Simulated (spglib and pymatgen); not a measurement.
Space group P-1 (No. 2); a = 6.543 Å, b = 6.762 Å, c = 8.918 Å, α = 80.39°, β = 82.66°, γ = 61.56°

| atom | site | symmetry | x | y | z |
|---|---|---|---|---|---|
| Na | 1a | -1 | 0.0000 | 0.0000 | 0.0000 |
| Na | 1c | -1 | 0.0000 | 0.5000 | 0.0000 |
| Na | 1d | -1 | 0.5000 | 0.0000 | 0.0000 |
| Na | 2i | 1 | 0.3399 | 0.3851 | 0.6419 |
| Na | 2i | 1 | 0.6572 | 0.1195 | 0.3551 |
| Al | 1e | -1 | 0.5000 | 0.5000 | 0.0000 |
| H | 2i | 1 | 0.0032 | 0.7722 | 0.5095 |
| C | 2i | 1 | 0.1758 | 0.1111 | 0.2985 |
| C | 2i | 1 | 0.1847 | 0.6130 | 0.2853 |
| O | 2i | 1 | 0.6425 | 0.0071 | 0.6262 |
| O | 2i | 1 | 0.0308 | 0.7713 | 0.6213 |
| O | 2i | 1 | 0.1651 | 0.1313 | 0.1559 |
| O | 2i | 1 | 0.0244 | 0.2565 | 0.6619 |
| O | 2i | 1 | 0.2171 | 0.6076 | 0.1360 |
| O | 2i | 1 | 0.3530 | 0.4947 | 0.3735 |
| F | 2i | 1 | 0.6411 | 0.6063 | 0.1082 |
| F | 2i | 1 | 0.6351 | 0.2139 | 0.1056 |

### Question
List all atoms of the conventional cell.

### Answer
30 atoms, in fractional coordinates:

| atom | x | y | z |
|---|---|---|---|
| Na | 0.0000 | 0.0000 | 0.0000 |
| Na | 0.0000 | 0.5000 | 0.0000 |
| Na | 0.5000 | 0.0000 | 0.0000 |
| Na | 0.3399 | 0.3851 | 0.6419 |
| Na | 0.6601 | 0.6149 | 0.3581 |
| Na | 0.3428 | 0.8805 | 0.6449 |
| Na | 0.6572 | 0.1195 | 0.3551 |
| Al | 0.5000 | 0.5000 | 0.0000 |
| H | 0.0032 | 0.7722 | 0.5095 |
| H | 0.9968 | 0.2278 | 0.4905 |
| C | 0.1758 | 0.1111 | 0.2985 |
| C | 0.8242 | 0.8889 | 0.7015 |
| C | 0.1847 | 0.6130 | 0.2853 |
| C | 0.8153 | 0.3870 | 0.7147 |
| O | 0.3575 | 0.9929 | 0.3738 |
| O | 0.6425 | 0.0071 | 0.6262 |
| O | 0.0308 | 0.7713 | 0.6213 |
| O | 0.9692 | 0.2287 | 0.3787 |
| O | 0.1651 | 0.1313 | 0.1559 |
| O | 0.8349 | 0.8687 | 0.8441 |
| O | 0.0244 | 0.2565 | 0.6619 |
| O | 0.9756 | 0.7435 | 0.3381 |
| O | 0.2171 | 0.6076 | 0.1360 |
| O | 0.7829 | 0.3924 | 0.8640 |
| O | 0.3530 | 0.4947 | 0.3735 |
| O | 0.6470 | 0.5053 | 0.6265 |
| F | 0.3589 | 0.3937 | 0.8918 |
| F | 0.6411 | 0.6063 | 0.1082 |
| F | 0.3649 | 0.7861 | 0.8944 |
| F | 0.6351 | 0.2139 | 0.1056 |

The structure is the DFT-relaxed one (GGA, GGA+U or r2SCAN) of Materials Project entry mp-707443. (spglib and pymatgen; tolerance 0.01 Å.)
